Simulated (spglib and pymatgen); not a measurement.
Space group Immm (No. 71); a = 4.2545 Å, b = 9.7659 Å, c = 12.5978 Å, α = β = γ = 90.00°

```
atom  site  symmetry       x       y       z
----  ----  --------  ------  ------  ------
Yb      2c       mmm  0.0000  0.0000  0.5000
Yb      4i       mm2  0.0000  0.0000  0.1742
Ga      8l       m..  0.0000  0.2901  0.3790
Ga      8l       m..  0.0000  0.3631  0.1670
Rh      2b       mmm  0.5000  0.0000  0.0000
Rh      4g       m2m  0.0000  0.2182  0.0000
```

Q: Which lines does a powder of this crystal give with neutron radiation (λ = 1.5401 Å)?

A: Simulated powder pattern, neutron, λ = 1.5401 Å (kinematic, ideal powder, no thermal factors, coherent scattering alone; the 30 strongest lines at most, above 1 %, up to 2θ = 90°):

```
2θ (°)  d (Å)  I/Imax (%)          hkl
------  -----  ----------  -----------
29.86   2.989          26        (103)
34.66   2.585          57        (130)
34.83   2.573          28        (033)
35.17   2.549         100        (123)
37.56   2.392          14        (132)
41.61   2.168          20        (105)
42.45   2.127          52        (200)
43.03   2.100          25        (006)
43.28   2.088         9.0        (141)
45.33   1.998          24        (134)
45.74   1.981          17        (125)
47.03   1.930          11        (051)
51.55   1.771          15        (053)
56.03   1.639          25        (233)
56.39   1.630          21        (136)
62.04   1.494          27        (206)
65.19   1.429          44  (163)+(251)
68.91   1.361          20        (253)
69.23   1.356          24        (156)
70.78   1.330          25        (109)
72.64   1.300          17        (330)
72.94   1.295          31        (323)
73.54   1.286         9.0        (066)
73.57   1.286          21        (039)
79.70   1.202          10        (334)
83.04   1.162          10        (271)
85.91   1.130          33        (183)
88.32   1.105          12        (336)
88.78   1.101          15        (266)
88.81   1.100          34        (239)
```

The structure is the DFT-relaxed one (GGA, GGA+U or r2SCAN) of Materials Project entry mp-1104245. Analysis: spglib and pymatgen, 0.01 Å.
